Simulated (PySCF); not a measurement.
Gas-phase reaction: 2 GaHCl₂ + 4 H = Ga₂H₆ + 4 Cl

Energies from PySCF, thermal terms from the rigid-rotor harmonic-oscillator model, ideal gas at 1 bar. † marks an energy on the PBE0/def2-TZVP geometry and frequencies; other levels use their own. CCSD(T) freezes the core. 6-31G* has spherical d functions here. Open shells (unrestricted): H (multiplicity 2), Cl (multiplicity 2, electronic degeneracy 6); the rest are closed-shell singlets. Spin-orbit splitting is ignored; it lowers the true energy and changes the entropy of Cl. B3LYP is the form with VWN-RPA correlation. Ga: all electrons, no relativistic terms. GaHCl₂, Ga₂H₆: computed as isolated molecules; such fragments, hydroxides, amides, oligomers or adducts are transient or little studied in the gas. CCSD(T) isn't extrapolated to the basis-set limit; its ΔH°(298 K) is 275.0 kJ in def2-SVP and 283.8 kJ in def2-TZVPP. The harmonic model lacks anharmonicity and excited electronic states, which grow with temperature; levels with a mode under 35 cm⁻¹ are left out.

ΔH° and ΔS° at 298 K: B3LYP/6-31G* 254 kJ, -90 J/K; BLYP/def2-TZVP† 286 kJ, -89 J/K; CCSD(T)/def2-SVP† 275 kJ, -89 J/K; CCSD(T)/def2-TZVPP† 284 kJ, -89 J/K; HF/6-31G* 245 kJ, -88 J/K; M06-2X/def2-TZVP† 379 kJ, -89 J/K.

Question: With the heat capacities included, give log10 K (1 bar) at 600, 1000, 1200, 1600, 1800 K from B3LYP/6-31G*, BLYP/def2-TZVP†, CCSD(T)/def2-SVP†, CCSD(T)/def2-TZVPP†, HF/6-31G*, M06-2X/def2-TZVP†.

Answer: 
```
T (K)  B3LYP/6-31G*  BLYP/def2-TZVP†  CCSD(T)/def2-SVP†  CCSD(T)/def2-TZVPP†  HF/6-31G*  M06-2X/def2-TZVP†
-----  ------------  ---------------  -----------------  -------------------  ---------  -----------------
600           -27.2            -29.9              -29.0                -29.7      -26.3              -38.0
1000          -18.7            -20.3              -19.8                -20.3      -18.2              -25.2
1200          -16.6            -18.0              -17.5                -17.9      -16.2              -22.0
1600          -14.0            -15.0              -14.7                -14.9      -13.6              -18.0
1800          -13.1            -14.0              -13.7                -13.9      -12.8              -16.7
```
